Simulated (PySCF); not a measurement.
C2H8AlNO2, singlet, at a GFN2-xTB geometry (such geometries of metal compounds can be far from the true shape); PySCF with HF/6-31G, IEF-PCM(tetrahydrofuran).

PySCF was given this input:
```python
from pyscf import gto, scf, solvent

mol = gto.Mole()
mol.atom = '''
    Al    0.217154    0.734018    0.541988
    O     1.238527    1.379436    1.664683
    H     1.996062    1.305663    2.226785
    O     0.465614   -0.813231   -0.001513
    C     0.193912   -1.940083   -0.771029
    C    -0.994867   -1.727999   -1.699350
    H     1.086428   -2.181465   -1.364127
    H    -0.010089   -2.783329   -0.097401
    H    -0.791100   -0.892232   -2.364923
    H    -1.179693   -2.622126   -2.289559
    H    -1.879010   -1.495592   -1.110106
    N    -1.113934    1.768371   -0.020588
    H    -1.259731    2.706023    0.313570
    H    -1.815740    1.521089   -0.699056
'''
mol.basis = '6-31g'
mol.charge = 0
mol.spin = 0
mol.verbose = 4
mol.build()

mf = scf.RHF(mol)
mf = mf.PCM()
mf.with_solvent.method = 'IEF-PCM'
mf.with_solvent.eps = 7.4257
mf.with_solvent.vdw_scale = 1.1
mf.kernel()
```

Q: Predict the main parts of the log of this PySCF run.

A: 
```
PySCF version 2.14.0

[INPUT] verbose = 4
[INPUT] num. atoms = 14
[INPUT] num. electrons = 56
[INPUT] charge = 0
[INPUT] spin (= nelec alpha-beta = 2S) = 0
[INPUT] symmetry False subgroup None
[INPUT] Mole.unit = angstrom
[INPUT] Symbol           X                Y                Z      unit          X                Y                Z       unit  Magmom
[INPUT]  1 Al     0.217154000000   0.734018000000   0.541988000000 AA    0.410361586854   1.387092990501   1.024208882801 Bohr   0.0
[INPUT]  2 O      1.238527000000   1.379436000000   1.664683000000 AA    2.340476827879   2.606756246366   3.145794954219 Bohr   0.0
[INPUT]  3 H      1.996062000000   1.305663000000   2.226785000000 AA    3.772010507652   2.467345480978   4.208013788290 Bohr   0.0
[INPUT]  4 O      0.465614000000  -0.813231000000  -0.001513000000 AA    0.879882939763  -1.536783866006  -0.002859155626 Bohr   0.0
[INPUT]  5 C      0.193912000000  -1.940083000000  -0.771029000000 AA    0.366440572267  -3.666225528925  -1.457033644097 Bohr   0.0
[INPUT]  6 C     -0.994867000000  -1.727999000000  -1.699350000000 AA   -1.880026160368  -3.265444853522  -3.211306089780 Bohr   0.0
[INPUT]  7 H      1.086428000000  -2.181465000000  -1.364127000000 AA    2.053051374059  -4.122371400324  -2.577826429125 Bohr   0.0
[INPUT]  8 H     -0.010089000000  -2.783329000000  -0.097401000000 AA   -0.019065446871  -5.259729524560  -0.184061214259 Bohr   0.0
[INPUT]  9 H     -0.791100000000  -0.892232000000  -2.364923000000 AA   -1.494962337143  -1.686074119573  -4.469056775685 Bohr   0.0
[INPUT] 10 H     -1.179693000000  -2.622126000000  -2.289559000000 AA   -2.229296681067  -4.955100004101  -4.326639456033 Bohr   0.0
[INPUT] 11 H     -1.879010000000  -1.495592000000  -1.110106000000 AA   -3.550814285319  -2.826259274091  -2.097796309236 Bohr   0.0
[INPUT] 12 N     -1.113934000000   1.768371000000  -0.020588000000 AA   -2.105030180841   3.341736876623  -0.038905681453 Bohr   0.0
[INPUT] 13 H     -1.259731000000   2.706023000000   0.313570000000 AA   -2.380546580624   5.113642356774   0.592561420880 Bohr   0.0
[INPUT] 14 H     -1.815740000000   1.521089000000  -0.699056000000 AA   -3.431251313418   2.874441621089  -1.321024385734 Bohr   0.0

nuclear repulsion = 298.716313035052
number of shells = 48
number of NR pGTOs = 188
number of NR cGTOs = 74
basis = 6-31g
ecp = {}

******** <class 'pyscf.solvent._attach_solvent.PCMRHF'> ********
method = PCMRHF
initial guess = minao
damping factor = 0
level_shift factor = 0
DIIS = <class 'pyscf.scf.diis.CDIIS'>
diis_start_cycle = 1
diis_space = 8
diis_damp = 0
SCF conv_tol = 1e-09
SCF conv_tol_grad = None
SCF max_cycles = 50
direct_scf = True
direct_scf_tol = 1e-13
******** <class 'pyscf.solvent.pcm.PCM'> (In testing) ********

WARN: PCM is an experimental feature. It is still in testing.
Features and APIs may be changed in the future.

lebedev_order = 29 (302 grids per sphere)
eps = 7.4257
frozen = False
Set gradient conv threshold to 3.16228e-05
Initial guess from minao.
PCM E_diel = -0.001446940428788
Solvent Energy = -0.001446940428788
init E= -527.124327056247
  HOMO = -0.288393098779205  LUMO = 0.000176356695843261  gap/eV = 7.85237
PCM E_diel = -0.021312848482704
Solvent Energy = -0.021312848482704
cycle= 1 E= -526.393423741168  delta_E= 0.731  |g|= 0.728  |ddm|= 3.19
  HOMO = -0.359585983172169  LUMO = 0.138496487844694  gap/eV = 13.55351
PCM E_diel = -0.0170075414145909
Solvent Energy = -0.0170075414145909
cycle= 2 E= -526.477491245027  delta_E= -0.0841  |g|= 0.415  |ddm|= 0.758
  HOMO = -0.390873768908462  LUMO = 0.126292582176192  gap/eV = 14.07281
PCM E_diel = -0.018700672504485
Solvent Energy = -0.018700672504485
cycle= 3 E= -526.509836194053  delta_E= -0.0323  |g|= 0.0494  |ddm|= 0.294
  HOMO = -0.389391738181776  LUMO = 0.128833554536081  gap/eV = 14.10163
PCM E_diel = -0.0186700559035924
Solvent Energy = -0.0186700559035924
cycle= 4 E= -526.510661975372  delta_E= -0.000826  |g|= 0.0108  |ddm|= 0.0741
  HOMO = -0.386814657209227  LUMO = 0.128970052644364  gap/eV = 14.03522
PCM E_diel = -0.018700073490645
Solvent Energy = -0.018700073490645
cycle= 5 E= -526.510698831199  delta_E= -3.69e-05  |g|= 0.00301  |ddm|= 0.0136
  HOMO = -0.387183421899848  LUMO = 0.128857420435754  gap/eV = 14.04219
PCM E_diel = -0.0187239170694255
Solvent Energy = -0.0187239170694255
cycle= 6 E= -526.510703267423  delta_E= -4.44e-06  |g|= 0.000983  |ddm|= 0.00594
  HOMO = -0.387004284395424  LUMO = 0.128862210945442  gap/eV = 14.03744
PCM E_diel = -0.0187276186846102
Solvent Energy = -0.0187276186846102
cycle= 7 E= -526.510703714438  delta_E= -4.47e-07  |g|= 0.000266  |ddm|= 0.00164
  HOMO = -0.386969378895742  LUMO = 0.128855025978562  gap/eV = 14.03630
PCM E_diel = -0.0187304922913118
Solvent Energy = -0.0187304922913118
cycle= 8 E= -526.510703769001  delta_E= -5.46e-08  |g|= 6.96e-05  |ddm|= 0.000676
  HOMO = -0.386977804648934  LUMO = 0.128853166327918  gap/eV = 14.03648
PCM E_diel = -0.0187309791161877
Solvent Energy = -0.0187309791161877
cycle= 9 E= -526.510703771137  delta_E= -2.14e-09  |g|= 2.56e-05  |ddm|= 0.000117
  HOMO = -0.386970778799082  LUMO = 0.128853663643948  gap/eV = 14.03630
PCM E_diel = -0.0187310750773055
Solvent Energy = -0.0187310750773055
cycle= 10 E= -526.510703771424  delta_E= -2.87e-10  |g|= 5.44e-06  |ddm|= 4.44e-05
  HOMO = -0.386971127027779  LUMO = 0.128853814726252  gap/eV = 14.03631
PCM E_diel = -0.018731100177652
Solvent Energy = -0.018731100177652
Extra cycle  E= -526.510703771438  delta_E= -1.39e-11  |g|= 2.31e-06  |ddm|= 9.47e-06
converged SCF energy = -526.510703771438
```
